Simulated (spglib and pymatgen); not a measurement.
**Na2FeNi2(PO4)3: one structure**

Space group C2/c (No. 15); a = 11.6898 Å, b = 12.5995 Å, c = 6.5194 Å, α = γ = 90.00°, β = 114.01°

```csv
atom,site,symmetry,x,y,z
Na,4a,-1,0.0000,0.0000,0.0000
Na,4e,2,0.0000,0.5155,0.2500
Fe,4e,2,0.0000,0.2341,0.2500
Ni,8f,1,0.2156,0.3392,0.1245
P,4e,2,0.0000,0.2041,0.7500
P,8f,1,0.2675,0.1126,0.3762
O,8f,1,0.4646,0.2225,0.0347
O,8f,1,0.3271,0.0022,0.3919
O,8f,1,0.2789,0.1788,0.1868
O,8f,1,0.1550,0.3322,0.3885
O,8f,1,0.1045,0.1292,0.7570
O,8f,1,0.1256,0.1100,0.3324
```

Primitive lattice vectors (Å):
```
 5.8449  -6.2998   0.0000
 5.8449   6.2998   0.0000
-2.6531   0.0000   5.9551
```

Compute the reciprocal basis b1, b2, b3 (a_i·b_j = 2π δ_ij).

rows in 1/Å:
```
 0.5375  -0.4987   0.2395
 0.5375   0.4987   0.2395
 0.0000   0.0000   1.0551
```

Zone volume 0.5656 Å⁻³.

Reduce the Γ-centred 6×6×8 Monkhorst–Pack mesh by symmetry and time reversal: how many points are left?

89 of 288.

The structure is the DFT-relaxed one (GGA, GGA+U or r2SCAN) of Materials Project entry mp-1197871. Worked out with spglib and pymatgen to 0.01 Å.
